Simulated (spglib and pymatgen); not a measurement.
**RbPrNb2O7 in Imma**

Space group Imma (No. 74); a = 5.5459 Å, b = 22.4863 Å, c = 5.5728 Å, α = β = γ = 90.00°

| atom | site | symmetry | x | y | z |
|---|---|---|---|---|---|
| Rb | 4a | 2/m.. | 0.0000 | 0.0000 | 0.0000 |
| Pr | 4e | mm2 | 0.0000 | 0.7500 | 0.0210 |
| Nb | 8h | m.. | 0.0000 | 0.1473 | 0.4979 |
| O | 4e | mm2 | 0.0000 | 0.2500 | 0.5259 |
| O | 8h | m.. | 0.0000 | 0.0670 | 0.5037 |
| O | 8g | .2. | 0.2500 | 0.1685 | 0.2500 |
| O | 8g | .2. | 0.2500 | 0.6660 | 0.2500 |

How many optical modes are there at Γ, of which symmetry, and which show in IR and Raman spectra?

Point group mmm, 22 atoms in the primitive cell, 66 modes. Γ = 8Ag + 6B1g + 6B2g + 10B3g + 5Au + 12B1u + 10B2u + 9B3u. Acoustic: B1u + B2u + B3u. IR active: 11B1u + 9B2u + 8B3u. Raman active: 8Ag + 6B1g + 6B2g + 10B3g. Silent: 5Au. (Labels as in phonopy's character tables, standard setting.)

Structure: Materials Project mp-1190185, relaxed with DFT. (spglib and pymatgen; tolerance 0.01 Å.)
